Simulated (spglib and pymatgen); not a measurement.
```cif
data_Ge3Li3Sm3
_chemical_formula_sum 'Li3 Sm3 Ge3'
_space_group_name_H-M_alt 'P-62m'
_space_group_IT_number 189
_space_group_name_Hall 'P -6 -2'
_cell_length_a 7.20431
_cell_length_b 7.20431
_cell_length_c 4.30868
_cell_angle_alpha 90.000
_cell_angle_beta 90.000
_cell_angle_gamma 120.000
loop_
_atom_site_label
_atom_site_type_symbol
_atom_site_symmetry_multiplicity
_atom_site_Wyckoff_symbol
_atom_site_fract_x
_atom_site_fract_y
_atom_site_fract_z
_atom_site_occupancy
Li1 Li 3 g 0.76788 0.76788 0.50000 1
Sm1 Sm 3 f 0.00000 0.57954 0.00000 1
Ge1 Ge 2 d 0.33333 0.66667 0.50000 1
Ge2 Ge 1 a 0.00000 0.00000 0.00000 1
```

**Question.** Compute the powder pattern for Cu Kα radiation (λ = 1.54184 Å).

**Answer.** Simulated powder pattern, Cu Kα, λ = 1.54184 Å (kinematic, ideal powder, no thermal factors, no anomalous dispersion; the 30 strongest lines at most, above 1 %, up to 2θ = 90°):

```
2θ (°)  I/Imax (%)         hkl
------  ----------  ----------
14.20           23  (1 0 -1 0)
20.61           38      (0001)
24.72           40  (1 1 -2 0)
28.61           38  (2 0 -2 0)
32.40           83  (1 1 -2 1)
35.53          100  (2 0 -2 1)
38.16           19  (2 1 -3 0)
41.94           23      (0002)
43.52           16  (3 0 -3 0)
43.76           24  (2 1 -3 1)
49.29           13  (1 1 -2 2)
50.69          9.7  (2 2 -4 0)
51.56           15  (2 0 -2 2)
52.91           24  (3 1 -4 0)
57.38           30  (3 1 -4 1)
57.98           11  (2 1 -3 2)
62.03           11  (3 0 -3 2)
67.82          7.9  (2 2 -4 2)
69.16           16  (3 2 -5 1)
69.70           21  (3 1 -4 2)
70.60          8.6  (1 1 -2 3)
72.45           12  (2 0 -2 3)
72.86          5.4  (4 1 -5 1)
76.31          3.9  (5 0 -5 0)
77.88          4.3  (2 1 -3 3)
80.06           12  (5 0 -5 1)
83.60          5.9  (3 3 -6 1)
84.11          3.6  (4 1 -5 2)
85.35          4.5  (4 2 -6 1)
88.46          9.4  (3 1 -4 3)
```

The structure is the DFT-relaxed one (GGA, GGA+U or r2SCAN) of Materials Project entry mp-15822. By spglib and pymatgen, symprec 0.01 Å.
